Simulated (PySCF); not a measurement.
Gas-phase reaction: 4 GeH₃ + 4 CH₃ ⇌ Ge(CH₃)₄ + 3 GeH₄

Computed with PySCF and rigid-rotor harmonic-oscillator thermochemistry at 1 bar. † marks an energy on the PBE0/def2-TZVP geometry and frequencies; other levels use their own. MP2 and CCSD(T) freeze the core. 6-31G* has spherical d functions here. Open shells (unrestricted): GeH₃ (multiplicity 2), CH₃ (multiplicity 2); the rest are closed-shell singlets. Ge: all electrons, no relativistic terms. GeH₃: computed as isolated molecules; such fragments, hydroxides, amides, oligomers or adducts are transient or little studied in the gas. MP2 isn't extrapolated to the basis-set limit; its ΔH°(298 K) is -1314.0 kJ in def2-SVP and -1384.5 kJ in def2-TZVPP. CCSD(T) isn't extrapolated to the basis-set limit. The harmonic model lacks anharmonicity and excited electronic states, which grow with temperature; levels with a mode under 35 cm⁻¹ are left out. Internal rotation in Ge(CH₃)₄ is treated as a harmonic vibration of one conformer, which makes the entropy rough.

ΔH° and ΔS° at 298 K: CCSD(T)/def2-SVP† -1269 kJ, -668 J/K; HF/6-31G* -878 kJ, -688 J/K; HF/def2-TZVP† -876 kJ, -668 J/K; MP2/def2-TZVPP† -1385 kJ, -668 J/K; PBE/def2-SVP -1321 kJ, -669 J/K; PBE0/def2-SVP† -1307 kJ, -668 J/K.

### Question
With the heat capacities included, give log10 K (1 bar) at 1400, 1600, 1800, 2000, 2500 K from CCSD(T)/def2-SVP†, HF/6-31G*, HF/def2-TZVP†, MP2/def2-TZVPP†, PBE/def2-SVP, PBE0/def2-SVP†.

### Answer
```json
[
 {"T (K)": "1400", "CCSD(T)/def2-SVP†": "12.7", "HF/6-31G*": "-3.3", "HF/def2-TZVP†": "-1.9", "MP2/def2-TZVPP†": "17.0", "PBE/def2-SVP": "14.7", "PBE0/def2-SVP†": "14.1"},
 {"T (K)": "1600", "CCSD(T)/def2-SVP†": "7.0", "HF/6-31G*": "-7.3", "HF/def2-TZVP†": "-5.8", "MP2/def2-TZVPP†": "10.8", "PBE/def2-SVP": "8.7", "PBE0/def2-SVP†": "8.2"},
 {"T (K)": "1800", "CCSD(T)/def2-SVP†": "2.6", "HF/6-31G*": "-10.3", "HF/def2-TZVP†": "-8.8", "MP2/def2-TZVPP†": "5.9", "PBE/def2-SVP": "4.1", "PBE0/def2-SVP†": "3.7"},
 {"T (K)": "2000", "CCSD(T)/def2-SVP†": "-0.9", "HF/6-31G*": "-12.7", "HF/def2-TZVP†": "-11.2", "MP2/def2-TZVPP†": "2.1", "PBE/def2-SVP": "0.5", "PBE0/def2-SVP†": "0.1"},
 {"T (K)": "2500", "CCSD(T)/def2-SVP†": "-7.1", "HF/6-31G*": "-16.9", "HF/def2-TZVP†": "-15.3", "MP2/def2-TZVPP†": "-4.7", "PBE/def2-SVP": "-6.0", "PBE0/def2-SVP†": "-6.3"}
]
```
